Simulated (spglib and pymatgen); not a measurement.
Space group P2/m (No. 10); a = 5.4215 Å, b = 3.2045 Å, c = 6.0858 Å, α = γ = 90.00°, β = 107.51°

```csv
atom,site,symmetry,x,y,z
Cu,1c,2/m,0.0000,0.0000,0.5000
Cu,1h,2/m,0.5000,0.5000,0.5000
Ni,1d,2/m,0.5000,0.0000,0.0000
Sn,1b,2/m,0.0000,0.5000,0.0000
O,2n,m,0.3893,0.5000,0.1788
O,2m,m,0.1055,0.0000,0.8178
```

Describe the stacking of atomic layers parallel to (110) and the surface mesh of an ideal cut.

Surface mesh 6.086 Å × 6.298 Å, angle 105.0°, area 37.02 Å². The stacking repeats (up to a lateral shift) every 2.724 Å. Layers (atoms within 0.1 Å grouped), per mesh:

| layer | height (Å) | atoms | formal charge | gap to next (Å) |
|---|---|---|---|---|
| 1 | 0.01 | O2 | -4 | 0.29 |
| 2 | 0.30 | Cu2 | +4 | 0.29 |
| 3 | 0.60 | O2 | -4 | 1.07 |
| 4 | 1.66 | Ni Sn | +4 | 1.07 |

With formal charges Cu +2, Ni +2, Sn +2, O -2: every repeat unit of whole layers carries a dipole, Tasker type III (polar); the ideal cut needs charge compensation.

Coordinates from mp-1225946 of the Materials Project (computed, not measured). Analysis: spglib and pymatgen, 0.01 Å.
